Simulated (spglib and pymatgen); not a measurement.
Simulated powder pattern, Co Kα, λ = 1.79026 Å (kinematic, ideal powder, no thermal factors, no anomalous dispersion; the 14 strongest lines at most, above 1 %, up to 2θ = 90°):

```tsv
2θ (°)	I/Imax (%)
27.66	31
27.70	16
34.01	15
36.61	26
39.07	100
39.82	58
40.27	51
49.25	94
54.15	24
54.51	19
57.79	21
64.27	24
64.92	19
71.60	18
```

### Question
Which structure gives this pattern?
A) La2Ge5Ir3, Ibam (No. 72), a = 10.2656 Å, b = 12.0630 Å, c = 6.1212 Å, α = β = γ = 90.00°
B) La4CdIr, F-43m (No. 216), a = b = c = 14.2954 Å, α = β = γ = 90.00°
C) La(Ge3Pt)4, Im-3 (No. 204), a = b = c = 8.6585 Å, α = β = γ = 90.00°
D) La(GePt)2, P2₁/c (No. 14), a = 9.8499 Å, b = 4.4584 Å, c = 8.8856 Å, α = γ = 90.00°, β = 90.93°

### Answer
A, La2Ge5Ir3, Ibam (No. 72), a = 10.2656 Å, b = 12.0630 Å, c = 6.1212 Å, α = β = γ = 90.00°

Other candidates: La(Ge3Pt)4, DFT-relaxed, Materials Project mp-1188305; La(GePt)2, DFT-relaxed, Materials Project mp-606511; La4CdIr, DFT-relaxed, Materials Project mp-1211420.

Structure: Materials Project mp-621659, relaxed with DFT. Analysis: spglib and pymatgen, 0.01 Å.
